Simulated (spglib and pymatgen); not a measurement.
```
NaFeF3
1.0
    1.55381    -5.06743     0.00000
    1.55381     5.06743     0.00000
    0.00000     0.00000     7.30933
Na Fe F
2 2 6
Direct
  0.24833   0.75167   0.25000
  0.75167   0.24833   0.75000
  0.00000   0.00000   0.50000
  0.00000   0.00000   0.00000
  0.91421   0.08579   0.25000
  0.08579   0.91421   0.75000
  0.36844   0.63156   0.55809
  0.63156   0.36844   0.44191
  0.63156   0.36844   0.05809
  0.36844   0.63156   0.94191
```

Problem. Compute the reciprocal basis b1, b2, b3 (a_i·b_j = 2π δ_ij).

Solution. rows in 1/Å:
```
 2.0219  -0.6200   0.0000
 2.0219   0.6200   0.0000
 0.0000   0.0000   0.8596
```

Zone volume 2.155 Å⁻³.

Problem. How many irreducible k-points remain of a Γ-centred 11×11×5 mesh, with time reversal?

Solution. 108 of 605.

Structure: Materials Project mp-1078217, relaxed with DFT. Worked out with spglib and pymatgen to 0.01 Å.
